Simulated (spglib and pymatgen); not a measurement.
Space group P2₁/c (No. 14); a = 4.2959 Å, b = 15.1551 Å, c = 9.5324 Å, α = γ = 90.00°, β = 96.14°

```json
[
 {"atom": "Cr", "site": "4e", "symmetry": "1", "x": "0.2313", "y": "0.5485", "z": "0.1598"},
 {"atom": "In", "site": "4e", "symmetry": "1", "x": "0.2429", "y": "0.3350", "z": "0.4650"},
 {"atom": "Br", "site": "4e", "symmetry": "1", "x": "0.7478", "y": "0.1982", "z": "0.2260"},
 {"atom": "Br", "site": "4e", "symmetry": "1", "x": "0.1999", "y": "0.4007", "z": "0.0293"},
 {"atom": "Br", "site": "4e", "symmetry": "1", "x": "0.3075", "y": "0.9925", "z": "0.1741"}
]
```

**Question.** Decompose the zone-centre vibrations into irreducible representations and say which are IR or Raman active.

**Answer.** Point group 2/m, 20 atoms in the primitive cell, 60 modes. Γ = 15Ag + 15Bg + 15Au + 15Bu. Acoustic: Au + 2Bu. IR active: 14Au + 13Bu. Raman active: 15Ag + 15Bg. Silent: none. (Labels as in phonopy's character tables, standard setting.)

The structure is the DFT-relaxed one (GGA, GGA+U or r2SCAN) of Materials Project entry mp-28532. Worked out with spglib and pymatgen to 0.01 Å.
